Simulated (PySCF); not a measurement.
Gas-phase reaction: 2 AlH3.NH3 + AlCl3.NH3 ⇌ 3 AlH2Cl + 3 NH3

Method: PySCF energies plus ideal-gas RRHO corrections (1 bar). † marks an energy on the PBE0/def2-TZVP geometry and frequencies; other levels use their own. MP2 and CCSD(T) freeze the core. 6-31G* has spherical d functions here. All species are closed-shell singlets. B3LYP is the form with VWN-RPA correlation. Adducts (AlH3.NH3, AlCl3.NH3) have no counterpoise correction, and HF, PBE, BLYP, B3LYP and PBE0 lack dispersion. AlH3.NH3, AlH2Cl: computed as isolated molecules; such fragments, hydroxides, amides, oligomers or adducts are transient or little studied in the gas. MP2 isn't extrapolated to the basis-set limit; its ΔH°(298 K) is 420.5 kJ in def2-SVP and 369.3 kJ in def2-TZVPP. CCSD(T) isn't extrapolated to the basis-set limit. The harmonic model lacks anharmonicity and excited electronic states, which grow with temperature; levels with a mode under 35 cm⁻¹ are left out. Soft modes under 120 cm⁻¹ make the harmonic entropy rough for AlCl3.NH3.

```tsv
level	ΔE electronic, kJ	ΔH°(298 K), kJ	ΔS°(298 K), J/K	ΔG°(1000 K), kJ
B3LYP/6-31G*	412	382	421	-26
CCSD(T)/def2-SVP†	438	409	425	-4
HF/6-31G*	388	357	427	-58
MP2/def2-SVP†	450	420	425	8
MP2/def2-TZVPP†	399	369	425	-43
PBE/def2-TZVP†	369	340	425	-72
PBE0/def2-QZVP†	380	351	425	-62
LDA/def2-TZVP†	466	436	425	24
```
ΔH° is lowest at PBE/def2-TZVP† and highest at LDA/def2-TZVP†. No reference value is set beside these.
